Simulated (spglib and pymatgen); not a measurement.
**Nd₂SiSeO₄: one structure**

Space group Pbcm (No. 57); a = 6.251 Å, b = 7.240 Å, c = 11.129 Å, α = β = γ = 90.00°

| atom | site | symmetry | x | y | z |
|---|---|---|---|---|---|
| Nd | 4c | 2.. | 0.6095 | 0.2500 | 0.0000 |
| Nd | 4d | ..m | 0.1306 | 0.4653 | 0.2500 |
| Si | 4c | 2.. | 0.1143 | 0.2500 | 0.0000 |
| Se | 4d | ..m | 0.4266 | 0.1165 | 0.2500 |
| O | 8e | 1 | 0.2720 | 0.4254 | 0.0322 |
| O | 8e | 1 | 0.0471 | 0.7345 | 0.1177 |

Primitive lattice vectors (Å):
```
 6.2512   0.0000   0.0000
 0.0000   7.2396   0.0000
 0.0000   0.0000  11.1286
```

Q: Give the reciprocal lattice vectors (with 2π) and the volume of the Brillouin zone.

A: rows in 1/Å:
```
1.0051  0.0000  0.0000
0.0000  0.8679  0.0000
0.0000  0.0000  0.5646
```

Zone volume 0.4925 Å⁻³.

Q: Reduce the Γ-centred 7×6×4 Monkhorst–Pack mesh by symmetry and time reversal: how many points are left?

A: 48 of 168.

Structure: Materials Project mp-18466, relaxed with DFT. By spglib and pymatgen, symprec 0.01 Å.
